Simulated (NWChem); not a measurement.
System: CH3FSSe; SMILES CS[Se]F

```xyz
7

Se     0.3774    -0.7821     0.1587
F     -1.1995    -1.5002    -0.3165
S      0.2549     1.2395    -0.6043
C     -0.6229     2.1840     0.7109
H     -1.6391     1.8056     0.8321
H     -0.6591     3.2226     0.3671
H     -0.0797     2.1297     1.6561
```
Atoms are numbered in this order, from 1.

Results from NWChem. Geometry: optimised at B3LYP/6-31G* (spherical d).

For level LC-BLYP (range parameter 0.33 per bohr)/def2-SVP:

* **highest occupied level (eV)**: -9.03
* **orbital gap (eV)**: 9.69
* **dipole (D)**: 2.65

### Question
Estimate the same quantities for level Hartree-Fock/def2-SVP.

### Answer
| Quantity | Result |
|---|---|
| highest occupied level (eV) | -9.88 |
| orbital gap (eV) | 12.22 |
| dipole (D) | 3.20 |
